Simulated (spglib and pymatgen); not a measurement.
Nd(SiPd)$_{2}$ in I4/mmm

Space group I4/mmm (No. 139); a = b = 4.2209 Å, c = 9.9369 Å, α = β = γ = 90.00°

```tsv
atom	site	symmetry	x	y	z
Nd	2a	4/mmm	0.0000	0.0000	0.0000
Si	4e	4mm	0.0000	0.0000	0.3806
Pd	4d	-4m2	0.0000	0.5000	0.2500
```

All Nd atoms are moved by 0.15 Å along [111], the rest is kept.

### Question
What space group results, and how do the sites split?

### Answer
Monoclinic, point group m (order 2, from 16), Pearson symbol mS10. Geometry alone; nothing is said of energy. Sites in one of the equivalent settings:

Space group Cm (No. 8); a = 5.9693 Å, b = 5.9693 Å, c = 5.7960 Å, α = 90.00°, β = 120.99°, γ = 90.00°

```
atom  site  symmetry       x       y       z
----  ----  --------  ------  ------  ------
Nd      2a         m  0.0000  0.0000  0.9741
Si      2a         m  0.3806  0.0000  0.7612
Si      2a         m  0.1194  0.5000  0.2388
Pd      4b         1  0.5000  0.2500  0.5000
```

Coordinates from mp-4323 of the Materials Project (computed, not measured). By spglib and pymatgen, symprec 0.01 Å.
